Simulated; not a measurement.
# Gap against volume in Al2P3H3O9 (P6_3/m) (136 atoms)

The cell holds 136 atoms: 16 Al, 24 H, 24 P and 72 O. Its edges and angles: a = 15.621 Å, b = 15.624 Å, c = 7.142 Å, α = 90.0°, β = 90.0°, γ = 120.0°. It derives from Al2P3H3O9 (P6_3/m), repeated 2×2×1. The starting structure: Al2P3H3O9, space group P6_3/m, structure from the Crystallography Open Database, 2 x 2 x 1 conventional cells; every coordinate displaced by a Gaussian of 0.03 Å; bonds to H set to neutron lengths (C-H 1.089, N-H 1.015, O-H 0.983, B-H 1.19 Å) where the listed ones are shorter.

Calculated with an electronic-structure code: Kohn-Sham DFT, PBE+D4, PAW (set soft_2), plane waves; cutoff 420 eV, k-mesh 1×1×2, fermi-dirac smearing of 0.025 eV. The relaxed cell was scaled evenly and the atoms were relaxed at each volume. The gap is that between the highest filled and the lowest empty Kohn-Sham level on the run's k-points.

| volume (Å³/atom) | gap (eV) |
| --- | --- |
| 9.9894 | 6.416 |
| 10.433 | 6.392 |
| 10.766 | ? |
| 11.099 | 6.374 |
| 11.432 | 6.341 |
| 11.765 | 6.298 |

Task: Fit a straight line in ln V to the rows given and interpolate to the withheld row.

Worked fit:

A volume deformation potential makes the spacing linear in u = ln(V/V0), with V0 = 11.099 Å³ the relaxed volume; v is the spacing.

| u = ln(V/V0) | v (eV) |
| --- | --- |
| -0.105362 | 6.4156 |
| -0.0618756 | 6.3918 |
| 0 | 6.3736 |
| 0.0295581 | 6.3411 |
| 0.0582688 | 6.2982 |

With n = 5: mean u = -0.0158821, mean v = 6.36406, Σ(u − ū)² = 0.017937, Σ(u − ū)(v − v̄) = -0.011663. Slope b = -0.011663 / 0.017937 = -0.65021; intercept a = v̄ − b ū = 6.3537.

At the withheld volume u = -0.03046, and v = a + b u.

Prediction at 10.766: 6.374 eV. The run gave 6.385 eV, so the fit is low by 0.011 eV (0.17 % of the value).

The rows follow a line only loosely (correlation 0.95 in size over all rows, under the 0.97 asked here), so the slope of -0.65 eV is a mean trend and no deformation potential. Among the rows given, the largest miss of the fit is at 11.099, by 0.020 eV (17 % of the range of the table).

Limits: The table spans 16 % in volume, wide for a linear law. Semilocal functionals tend to put gaps under measured ones. The mesh needn't hold the band edges.

Measured cost of this study's runs, whether or not they are used above (PBE+D4, Al2P3H3O9, 136 atoms, k-mesh 1×1×2, cutoff 420 eV), all on 8 threads of Arm Neoverse V1, shared host:

| run | runs | wall time |
| --- | --- | --- |
| SCF and DOS | 1 | 65 s |
| relaxation of atoms | 5 | 2.4 to 2.7 min each |

[Hosts, paths, dates, database ids (printed as entryN), source tags and the programs' standing remarks are cut or masked in the printed files.]
